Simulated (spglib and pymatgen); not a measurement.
# BaDy2NiO5: one structure

BaDy2NiO5: orthorhombic, a = 3.7984 Å, b = 5.8112 Å, c = 11.4358 Å, α = 90.00°, β = 90.00°, γ = 90.00°.

Q: Give the spacings of the planes (-1 3 1) and (1 -1 0) and the angle between them.

A: d(-1 3 1) = 1.706 Å, d(1 -1 0) = 3.179 Å, angle between normals 149.1°; both lie in the zone [1 1 -2].

Q: Give the spacings of the planes (-1 3 1) and (2 -1 3) and the angle between them.

A: d(-1 3 1) = 1.706 Å, d(2 -1 3) = 1.632 Å, angle between normals 124.7°; both lie in the zone [2 1 -1].

Q: Give the spacings of the planes (-1 0 2) and (-2 3 0) and the angle between them.

A: d(-1 0 2) = 3.164 Å, d(-2 3 0) = 1.356 Å, angle between normals 53.5°; both lie in the zone [-6 -4 -3].

The structure is the DFT-relaxed one (GGA, GGA+U or r2SCAN) of Materials Project entry mp-19416. Worked out with spglib and pymatgen to 0.01 Å.
